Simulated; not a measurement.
Space group Fddd, origin choice 1 (No. 70); a = 4.545 Å, b = 8.022 Å, c = 8.413 Å, α = β = γ = 90.00°

| atom | site | symmetry | x | y | z |
|---|---|---|---|---|---|
| Si | 16f | .2. | 0.0000 | 0.3394 | 0.0000 |
| V | 8a | 222 | 0.0000 | 0.0000 | 0.0000 |

Task: Compute the powder pattern for Cu Kα radiation (λ = 1.54184 Å).

Result: Simulated powder pattern, Cu Kα, λ = 1.54184 Å (kinematic, ideal powder, no thermal factors, no anomalous dispersion; the 30 strongest lines at most, above 1 %, up to 2θ = 90°):

| 2θ (°) | d (Å) | I/Imax (%) | hkl |
|---|---|---|---|
| 24.88 | 3.579 | 13 | (111) |
| 30.80 | 2.903 | 13 | (022) |
| 39.39 | 2.288 | 3.7 | (113) |
| 40.58 | 2.223 | 100 | (131) |
| 43.00 | 2.103 | 42 | (004) |
| 45.36 | 2.000 | 72 | (202) |
| 45.89 | 1.977 | 3.8 | (220) |
| 51.31 | 1.781 | 48 | (133) |
| 62.36 | 1.489 | 2.0 | (151) |
| 64.70 | 1.441 | 2.2 | (224) |
| 69.12 | 1.359 | 19 | (135) |
| 70.75 | 1.332 | 1.3 | (153) |
| 72.59 | 1.302 | 16 | (331) |
| 74.46 | 1.274 | 15 | (062) |
| 80.48 | 1.193 | 12 | (206) |
| 80.51 | 1.193 | 12 | (333) |
| 83.97 | 1.152 | 11 | (260) |
| 85.44 | 1.136 | 5.3 | (400) |

Cell and atoms are relaxed ones (PBE, not spin-polarised, no dispersion term). The cell is a decorated prototype, which may or may not be a known phase. Worked out with spglib and pymatgen to 0.01 Å.
